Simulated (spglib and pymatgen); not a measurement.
The cell below is in an arbitrary setting: basis, origin, orientation and order of atoms are not standard.

```
CuAg3S2
1.0
    3.82282    11.85965     8.45980
   -5.78575    -4.68956     4.19759
    7.96245    -2.48319    -8.30858
Ag Cu S
12 4 8
Cartesian
  8.15247   5.66510   1.10059
 -0.61868  -0.16066   4.53145
  0.73778  -4.25329  -0.62525
  2.48174   6.22185   5.59517
 -0.64740  -2.57517   1.71610
  7.84815   3.30214  -0.90047
  5.25960   3.32032   3.19939
  5.86075   7.59154   4.91460
  4.63397  -3.83159  -5.35814
  3.34819  -2.60951  -1.03051
  2.25984   0.97687   1.02498
 -2.00386   1.51746   6.87280
  6.97194  -2.13214  -6.54424
  0.01864   3.31529   6.01589
  5.51018   1.60269   0.28563
  4.50103  -1.36156  -3.96592
 -0.96669   5.17740   9.77325
  1.97752   7.66655   7.68050
 -2.97871  -0.71210   5.43488
  0.57295   1.41829   2.86212
  1.71263  -2.02372   0.81268
  3.52343   3.94642   4.93411
  3.94673   0.53545  -0.81216
  6.36497   6.14683   2.82927
```

Q: Reduce this cell to its standard setting and name the space group.

A: Tetragonal, point group 4/m, Pearson symbol tI48; the primitive cell holds 24 atoms. Sites, in one of the equivalent choices of origin:

Space group I4₁/a, origin choice 1 (No. 88); a = b = 8.768 Å, c = 11.773 Å, α = β = γ = 90.00°

```
atom  site  symmetry       x       y       z
----  ----  --------  ------  ------  ------
Cu      8e       2..  0.0000  0.0000  0.3448
Ag     16f         1  0.3456  0.2810  0.0198
Ag      8c        -1  0.0000  0.2500  0.1250
S      16f         1  0.7492  0.0123  0.0899
```

Structure: Materials Project mp-644883, relaxed with DFT. Worked out with spglib and pymatgen to 0.01 Å.
